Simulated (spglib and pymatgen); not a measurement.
**Er$_{2}$C(NO)$_{2}$ structure problem**

```cif
data_CEr2N2O2
_chemical_formula_sum 'Er2 C1 N2 O2'
_space_group_name_H-M_alt 'P-3m1'
_space_group_IT_number 164
_space_group_name_Hall '-P 3 2"'
_cell_length_a 3.69112
_cell_length_b 3.69112
_cell_length_c 8.16004
_cell_angle_alpha 90.000
_cell_angle_beta 90.000
_cell_angle_gamma 120.000
loop_
_atom_site_label
_atom_site_type_symbol
_atom_site_symmetry_multiplicity
_atom_site_Wyckoff_symbol
_atom_site_fract_x
_atom_site_fract_y
_atom_site_fract_z
_atom_site_occupancy
Er1 Er 2 d 0.66667 0.33333 0.17630 1
C1 C 1 b 0.00000 0.00000 0.50000 1
N1 N 2 c 0.00000 0.00000 0.34857 1
O1 O 2 d 0.33333 0.66667 0.10275 1
```

Problem. Compute the powder pattern for Co Kα radiation (λ = 1.79026 Å).

Solution. Simulated powder pattern, Co Kα, λ = 1.79026 Å (kinematic, ideal powder, no thermal factors, no anomalous dispersion; the 30 strongest lines at most, above 1 %, up to 2θ = 90°):

```
2θ (°)  d (Å)  I/Imax (%)                    hkl
------  -----  ----------  ---------------------
12.60   8.160          52                 (0001)
25.35   4.080          18                 (0002)
32.52   3.197          17             (1 0 -1 0)
35.00   2.976         100  (0 1 -1 1)+(1 0 -1 1)
38.43   2.720          19                 (0003)
41.68   2.516          45  (1 0 -1 2)+(0 1 -1 2)
51.20   2.072          20  (0 1 -1 3)+(1 0 -1 3)
52.05   2.040         1.3                 (0004)
58.03   1.846          27             (1 1 -2 0)
59.64   1.800         7.3             (1 1 -2 1)
62.74   1.720          24  (0 1 -1 4)+(1 0 -1 4)
64.33   1.682         9.5             (1 1 -2 2)
66.53   1.632         1.7                 (0005)
68.12   1.598         2.5             (2 0 -2 0)
69.60   1.568          15  (2 0 -2 1)+(0 2 -2 1)
71.77   1.527          20             (1 1 -2 3)
73.95   1.488         9.5  (0 2 -2 2)+(2 0 -2 2)
76.02   1.454         8.5  (1 0 -1 5)+(0 1 -1 5)
81.02   1.378         5.2  (2 0 -2 3)+(0 2 -2 3)
81.69   1.369         2.0             (1 1 -2 4)
82.32   1.360         2.3                 (0006)
```

Coordinates from mp-6574 of the Materials Project (computed, not measured). Analysis: spglib and pymatgen, 0.01 Å.
